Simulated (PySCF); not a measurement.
Gas-phase reaction: SnO + SO₂ = SnS + 3 O

Method: PySCF energies plus ideal-gas RRHO corrections (1 bar). † marks an energy on the PBE0/def2-TZVP geometry and frequencies. MP2 freezes the core. Open shells (unrestricted): O (multiplicity 3, electronic degeneracy 9); the rest are closed-shell singlets. Spin-orbit splitting is ignored; it lowers the true energy and changes the entropy of O. Sn: scalar-relativistic def2 core potential, no spin-orbit coupling. MP2 isn't extrapolated to the basis-set limit; its ΔH°(298 K) is 999.2 kJ in def2-SVP and 1198.8 kJ in def2-TZVPP. The harmonic model lacks anharmonicity and excited electronic states, which grow with temperature; levels with a mode under 35 cm⁻¹ are left out.

ΔH° and ΔS° at 298 K: BLYP/def2-TZVP† 1180 kJ, 249 J/K; HF/def2-TZVP† 347 kJ, 249 J/K; MP2/def2-SVP† 999 kJ, 249 J/K; MP2/def2-TZVPP† 1199 kJ, 249 J/K; PBE/def2-TZVP† 1229 kJ, 249 J/K; PBE0/def2-SVP† 944 kJ, 249 J/K.

With the heat capacities included, give log10 K (1 bar) at 500, 600, 1200, 1400, 2000 K from BLYP/def2-TZVP†, HF/def2-TZVP†, MP2/def2-SVP†, MP2/def2-TZVPP†, PBE/def2-TZVP†, PBE0/def2-SVP†.


| T (K) | BLYP/def2-TZVP† | HF/def2-TZVP† | MP2/def2-SVP† | MP2/def2-TZVPP† | PBE/def2-TZVP† | PBE0/def2-SVP† |
|---|---|---|---|---|---|---|
| 500 | -110.2 | -23.1 | -91.3 | -112.1 | -115.3 | -85.5 |
| 600 | -89.5 | -17.0 | -73.8 | -91.1 | -93.8 | -69.0 |
| 1200 | -37.8 | -1.5 | -29.9 | -38.6 | -39.9 | -27.5 |
| 1400 | -30.3 | 0.8 | -23.6 | -31.0 | -32.2 | -21.5 |
| 2000 | -17.0 | 4.8 | -12.2 | -17.4 | -18.2 | -10.8 |
